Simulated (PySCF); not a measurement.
Gas-phase reaction: 4 AlH2Cl = 2 AlCl2 + 2 H + Al2H6

Energies from PySCF, thermal terms from the rigid-rotor harmonic-oscillator model, ideal gas at 1 bar. † marks an energy on the PBE0/def2-TZVP geometry and frequencies; other levels use their own. MP2 and CCSD(T) freeze the core. 6-31G* has spherical d functions here. Open shells (unrestricted): AlCl2 (multiplicity 2), H (multiplicity 2); the rest are closed-shell singlets. AlH2Cl, Al2H6: computed as isolated molecules; such fragments, hydroxides, amides, oligomers or adducts are transient or little studied in the gas. MP2 isn't extrapolated to the basis-set limit; its ΔH°(298 K) is 534.0 kJ in def2-SVP and 540.8 kJ in def2-TZVPP. CCSD(T) isn't extrapolated to the basis-set limit; its ΔH°(298 K) is 559.2 kJ in def2-SVP and 568.4 kJ in def2-TZVPP. The harmonic model lacks anharmonicity and excited electronic states, which grow with temperature; levels with a mode under 35 cm⁻¹ are left out.

| level | ΔE electronic, kJ | ΔH°(298 K), kJ | ΔS°(298 K), J/K | ΔG°(600 K), kJ |
|---|---|---|---|---|
| CCSD(T)/def2-TZVPP† | 585 | 568 | 72 | 523 |
| HF/6-31G* | 470 | 452 | 70 | 407 |
| MP2/def2-SVP† | 550 | 534 | 72 | 488 |
| MP2/def2-TZVPP† | 557 | 541 | 72 | 495 |
| PBE/def2-TZVP† | 531 | 514 | 72 | 469 |
| PBE0/def2-SVP† | 547 | 531 | 72 | 485 |
| ωB97X-V/def2-TZVP† | 597 | 580 | 72 | 534 |
ΔH° is lowest at HF/6-31G* and highest at ωB97X-V/def2-TZVP†. No reference value is set beside these.
